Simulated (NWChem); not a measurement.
System: C$_{4}$H$_{11}$NSi; SMILES [SiH2]1[C@@H]([C@@H](C)C1)N

NWChem input:

```
start job
memory heap 200 mb stack 900 mb global 1100 mb
geometry units angstroms noautosym nocenter noautoz
  C      0.402939    -2.253649    -0.109893
  C      0.326465    -0.800157     0.343900
  C      1.579665     0.102950     0.131344
  Si     0.386863     1.587794     0.015260
  C     -0.760579     0.067807    -0.373872
  N     -2.123751    -0.202624     0.039694
  H      1.133201    -2.837654     0.487384
  H     -0.592779    -2.732559    -0.011771
  H      0.709142    -2.313895    -1.175972
  H      0.074635    -0.778930     1.430727
  H      2.362908     0.044926     0.910400
  H      2.047615    -0.100067    -0.855998
  H      0.643066     2.712701    -0.960305
  H      0.078161     2.187330     1.366004
  H     -0.675862    -0.135695    -1.466234
  H     -2.796600     0.238783    -0.597793
  H     -2.303797     0.200872     0.968129
end
basis spherical
  * library def2-svp
end
dft
  xc pbe0
  iterations 150
end
cosmo
  do_cosmo_smd true
  solvent hexane
end
task dft energy
```

All runs use the structure optimised with PBE-D3(BJ)/def2-SVP. Not confirmed as a minimum by frequencies. Solvent: n-hexane.

Level: PBE0/def2-SVP with SMD (1 M gas to 1 M solution), gas-phase geometry. Reactions with the solvent are ignored.

Give the results of this calculation. (PBE0/def2-SVP, SMD on the gas-phase geometry.) Quantities: solvation free energy (kcal/mol); cavity-dispersion-structure term (kcal/mol); dipole in solution (D).

The solvation free energy (kcal/mol) is -3.1 and the cavity-dispersion-structure term (kcal/mol) is -1.1. The dipole in solution (D) comes out as 0.84.
